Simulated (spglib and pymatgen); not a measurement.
```cif
data_Al16Ce4Pr4
_chemical_formula_sum 'Ce4 Pr4 Al16'
_space_group_name_H-M_alt 'F-43m'
_space_group_IT_number 216
_space_group_name_Hall 'F -4 2 3'
_cell_length_a 8.00543
_cell_length_b 8.00543
_cell_length_c 8.00543
_cell_angle_alpha 90.000
_cell_angle_beta 90.000
_cell_angle_gamma 90.000
loop_
_atom_site_label
_atom_site_type_symbol
_atom_site_symmetry_multiplicity
_atom_site_Wyckoff_symbol
_atom_site_fract_x
_atom_site_fract_y
_atom_site_fract_z
_atom_site_occupancy
Ce1 Ce 4 d 0.75000 0.75000 0.75000 1
Pr1 Pr 4 a 0.00000 0.00000 0.00000 1
Al1 Al 16 e 0.37539 0.37539 0.37539 1
```

Question: What layers does a cut along (111) meet, and what is the surface unit cell?

Answer: Surface mesh 5.661 Å × 5.661 Å, angle 120.0°, area 27.75 Å². The stacking repeats (up to a lateral shift) every 4.622 Å. Layers (atoms within 0.1 Å grouped), per mesh:

| layer | height (Å) | atoms | gap to next (Å) |
|---|---|---|---|
| 1 | 0.00 | Pr | 0.58 |
| 2 | 0.58 | Al | 0.57 |
| 3 | 1.16 | Ce | 1.73 |
| 4 | 2.89 | Al3 | 1.74 |

The structure is the DFT-relaxed one (GGA, GGA+U or r2SCAN) of Materials Project entry mp-1226498. (spglib and pymatgen; tolerance 0.01 Å.)
